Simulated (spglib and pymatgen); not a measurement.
**SnP7Au3: a form to analyse**

Space group P2₁/m (No. 11); a = 6.3260 Å, b = 11.0487 Å, c = 6.4442 Å, α = γ = 90.00°, β = 108.80°

```
atom  site  symmetry       x       y       z
----  ----  --------  ------  ------  ------
Sn      2e         m  0.3102  0.7500  0.0417
P       2e         m  0.2624  0.2500  0.7150
P       4f         1  0.2004  0.5878  0.2907
P       4f         1  0.2811  0.0917  0.1950
P       4f         1  0.1647  0.0791  0.8341
Au      4f         1  0.6853  0.0989  0.3117
Au      2e         m  0.0723  0.2500  0.3161
```

### Question
Which reflections appear in the electron diffraction pattern down [211]?

### Answer
one of each Friedel pair, out to 0.65 1/Å (kinematic intensities, thin crystal, no double diffraction; above 0.5 % of the strongest):

```json
[
 {"hkl": "0 1 -1", "g (1/Å)": "0.187", "d (Å)": "5.341", "I (%)": "31"},
 {"hkl": "1 -1 -1", "g (1/Å)": "0.213", "d (Å)": "4.698", "I (%)": "3.5"},
 {"hkl": "1 -2 0", "g (1/Å)": "0.246", "d (Å)": "4.061", "I (%)": "7.7"},
 {"hkl": "1 0 -2", "g (1/Å)": "0.316", "d (Å)": "3.161", "I (%)": "5.3"},
 {"hkl": "0 2 -2", "g (1/Å)": "0.374", "d (Å)": "2.670", "I (%)": "22"},
 {"hkl": "2 -3 -1", "g (1/Å)": "0.421", "d (Å)": "2.378", "I (%)": "58"},
 {"hkl": "2 -2 -2", "g (1/Å)": "0.426", "d (Å)": "2.349", "I (%)": "49"},
 {"hkl": "1 1 -3", "g (1/Å)": "0.474", "d (Å)": "2.108", "I (%)": "71"},
 {"hkl": "2 -4 0", "g (1/Å)": "0.493", "d (Å)": "2.030", "I (%)": "50"},
 {"hkl": "2 -1 -3", "g (1/Å)": "0.506", "d (Å)": "1.977", "I (%)": "30"},
 {"hkl": "1 -4 2", "g (1/Å)": "0.549", "d (Å)": "1.821", "I (%)": "2.9"},
 {"hkl": "2 -5 1", "g (1/Å)": "0.615", "d (Å)": "1.625", "I (%)": "29"},
 {"hkl": "3 -4 -2", "g (1/Å)": "0.619", "d (Å)": "1.614", "I (%)": "6.5"},
 {"hkl": "2 0 -4", "g (1/Å)": "0.633", "d (Å)": "1.580", "I (%)": "49"},
 {"hkl": "3 -3 -3", "g (1/Å)": "0.639", "d (Å)": "1.566", "I (%)": "13"},
 {"hkl": "1 2 -4", "g (1/Å)": "0.648", "d (Å)": "1.543", "I (%)": "11"}
]
```

The structure is the DFT-relaxed one (GGA, GGA+U or r2SCAN) of Materials Project entry mp-3245. Analysis: spglib and pymatgen, 0.01 Å.
